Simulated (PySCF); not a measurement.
Gas-phase reaction: 2 GeO2 + 3 H2 ⇌ GeH2 + Ge(OH)4

Energies from PySCF (xtb for GFN2), thermal terms from the rigid-rotor harmonic-oscillator model, ideal gas at 1 bar. † marks an energy on the PBE0/def2-TZVP geometry and frequencies; other levels use their own. MP2 and CCSD(T) freeze the core. 6-31G* has spherical d functions here. All species are closed-shell singlets. B3LYP is the form with VWN-RPA correlation. Ge: all electrons, no relativistic terms. GeO2, GeH2, Ge(OH)4: computed as isolated molecules; such fragments, hydroxides, amides, oligomers or adducts are transient or little studied in the gas. MP2 isn't extrapolated to the basis-set limit; its ΔH°(298 K) is -545.2 kJ in def2-SVP and -528.1 kJ in def2-TZVPP. CCSD(T) isn't extrapolated to the basis-set limit; its ΔH°(298 K) is -600.6 kJ in def2-SVP and -595.7 kJ in def2-TZVPP. The harmonic model lacks anharmonicity and excited electronic states, which grow with temperature; levels with a mode under 35 cm⁻¹ are left out. Internal rotation in Ge(OH)4 is treated as a harmonic vibration of one conformer, which makes the entropy rough. Warning, large T1 diagnostic: GeO2 (CCSD(T)/def2-SVP†).

```json
[
 {"level": "B3LYP/6-31G*", "ΔE electronic, kJ": "-591", "ΔH°(298 K), kJ": "-544", "ΔS°(298 K), J/K": "-312", "ΔG°(1600 K), kJ": "-35"},
 {"level": "B3LYP/def2-TZVP†", "ΔE electronic, kJ": "-604", "ΔH°(298 K), kJ": "-554", "ΔS°(298 K), J/K": "-307", "ΔG°(1600 K), kJ": "-54"},
 {"level": "CCSD(T)/def2-SVP†", "ΔE electronic, kJ": "-651", "ΔH°(298 K), kJ": "-601", "ΔS°(298 K), J/K": "-307", "ΔG°(1600 K), kJ": "-101"},
 {"level": "GFN2-xTB", "ΔE electronic, kJ": "-482", "ΔH°(298 K), kJ": "-433", "ΔS°(298 K), J/K": "-309", "ΔG°(1600 K), kJ": "62"},
 {"level": "HF/def2-TZVP†", "ΔE electronic, kJ": "-847", "ΔH°(298 K), kJ": "-797", "ΔS°(298 K), J/K": "-307", "ΔG°(1600 K), kJ": "-297"},
 {"level": "MP2/def2-SVP†", "ΔE electronic, kJ": "-595", "ΔH°(298 K), kJ": "-545", "ΔS°(298 K), J/K": "-307", "ΔG°(1600 K), kJ": "-46"},
 {"level": "MP2/def2-TZVPP†", "ΔE electronic, kJ": "-578", "ΔH°(298 K), kJ": "-528", "ΔS°(298 K), J/K": "-307", "ΔG°(1600 K), kJ": "-29"},
 {"level": "PBE/def2-SVP", "ΔE electronic, kJ": "-584", "ΔH°(298 K), kJ": "-536", "ΔS°(298 K), J/K": "-309", "ΔG°(1600 K), kJ": "-35"},
 {"level": "PBE/def2-TZVP†", "ΔE electronic, kJ": "-540", "ΔH°(298 K), kJ": "-490", "ΔS°(298 K), J/K": "-307", "ΔG°(1600 K), kJ": "10"},
 {"level": "LDA/def2-TZVP†", "ΔE electronic, kJ": "-668", "ΔH°(298 K), kJ": "-617", "ΔS°(298 K), J/K": "-307", "ΔG°(1600 K), kJ": "-118"},
 {"level": "ωB97X-V/def2-TZVP†", "ΔE electronic, kJ": "-680", "ΔH°(298 K), kJ": "-629", "ΔS°(298 K), J/K": "-307", "ΔG°(1600 K), kJ": "-130"}
]
```
ΔH° is lowest at HF/def2-TZVP† and highest at GFN2-xTB. No reference value is set beside these.
